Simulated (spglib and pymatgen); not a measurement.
```cif
data_Cu2Se4
_chemical_formula_sum 'Cu2 Se4'
_space_group_name_H-M_alt 'Pnnm'
_space_group_IT_number 58
_space_group_name_Hall '-P 2 2n'
_cell_length_a 5.02627
_cell_length_b 6.16427
_cell_length_c 3.78077
_cell_angle_alpha 90.000
_cell_angle_beta 90.000
_cell_angle_gamma 90.000
loop_
_atom_site_label
_atom_site_type_symbol
_atom_site_symmetry_multiplicity
_atom_site_Wyckoff_symbol
_atom_site_fract_x
_atom_site_fract_y
_atom_site_fract_z
_atom_site_occupancy
Cu1 Cu 2 a 0.00000 0.00000 0.00000 1
Se1 Se 4 g 0.18550 0.38600 0.00000 1
```

Task: Decompose the zone-centre vibrations into irreducible representations and say which are IR or Raman active.

Result: Point group mmm, 6 atoms in the primitive cell, 18 modes. Γ = 2Ag + 2B1g + B2g + B3g + 2Au + 2B1u + 4B2u + 4B3u. Acoustic: B1u + B2u + B3u. IR active: B1u + 3B2u + 3B3u. Raman active: 2Ag + 2B1g + B2g + B3g. Silent: 2Au. (Labels as in phonopy's character tables, standard setting.)

Task: Can this crystal be polar, piezoelectric or chiral, and how many independent tensor components has it?

Result: 
| Item | Result |
|---|---|
| Point group | mmm |
| Centre of inversion | yes |
| Chiral (Sohncke) group | no |
| Spontaneous polarisation | forbidden |
| Dielectric tensor | 3 independent; non-zero ε11, ε22, ε33 |
| Piezoelectric tensor | all zero |
| Elastic tensor | 9 independent; non-zero C11, C12, C13, C22, C23, C33, C44, C55, C66 |

(Cartesian frame: a along x, b in the xy plane; Voigt indices.)

Coordinates from mp-2000 of the Materials Project (computed, not measured). Worked out with spglib and pymatgen to 0.01 Å.
